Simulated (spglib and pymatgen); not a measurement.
```cif
data_Ag4Cl24Cs8Y4
_chemical_formula_sum 'Cs8 Y4 Ag4 Cl24'
_space_group_name_H-M_alt 'Fm-3m'
_space_group_IT_number 225
_space_group_name_Hall '-F 4 2 3'
_cell_length_a 10.86823
_cell_length_b 10.86823
_cell_length_c 10.86823
_cell_angle_alpha 90.000
_cell_angle_beta 90.000
_cell_angle_gamma 90.000
loop_
_atom_site_label
_atom_site_type_symbol
_atom_site_symmetry_multiplicity
_atom_site_Wyckoff_symbol
_atom_site_fract_x
_atom_site_fract_y
_atom_site_fract_z
_atom_site_occupancy
Cs1 Cs 8 c 0.25000 0.25000 0.25000 1
Y1 Y 4 b 0.50000 0.50000 0.50000 1
Ag1 Ag 4 a 0.00000 0.00000 0.00000 1
Cl1 Cl 24 e 0.00000 0.00000 0.25624 1
```

**Question.** Which lines does a powder of this crystal give with Cu Kα radiation (λ = 1.54184 Å)?

**Answer.** Simulated powder pattern, Cu Kα, λ = 1.54184 Å (kinematic, ideal powder, no thermal factors, no anomalous dispersion; the 30 strongest lines at most, above 1 %, up to 2θ = 90°):

```json
[
 {"2θ (°)": "23.15", "I/Imax (%)": "100", "hkl": "(220)"},
 {"2θ (°)": "28.45", "I/Imax (%)": "20", "hkl": "(222)"},
 {"2θ (°)": "32.97", "I/Imax (%)": "62", "hkl": "(400)"},
 {"2θ (°)": "40.67", "I/Imax (%)": "46", "hkl": "(422)"},
 {"2θ (°)": "47.31", "I/Imax (%)": "42", "hkl": "(440)"},
 {"2θ (°)": "53.31", "I/Imax (%)": "21", "hkl": "(620)"},
 {"2θ (°)": "56.14", "I/Imax (%)": "7.3", "hkl": "(622)"},
 {"2θ (°)": "58.87", "I/Imax (%)": "14", "hkl": "(444)"},
 {"2θ (°)": "64.12", "I/Imax (%)": "24", "hkl": "(642)"},
 {"2θ (°)": "69.15", "I/Imax (%)": "6.4", "hkl": "(800)"},
 {"2θ (°)": "74.01", "I/Imax (%)": "12", "hkl": "(822)+(660)"},
 {"2θ (°)": "76.40", "I/Imax (%)": "2.9", "hkl": "(662)"},
 {"2θ (°)": "78.76", "I/Imax (%)": "18", "hkl": "(840)"},
 {"2θ (°)": "83.43", "I/Imax (%)": "5.9", "hkl": "(664)"},
 {"2θ (°)": "88.05", "I/Imax (%)": "14", "hkl": "(844)"}
]
```

Structure: Materials Project mp-1112288, relaxed with DFT. By spglib and pymatgen, symprec 0.01 Å.
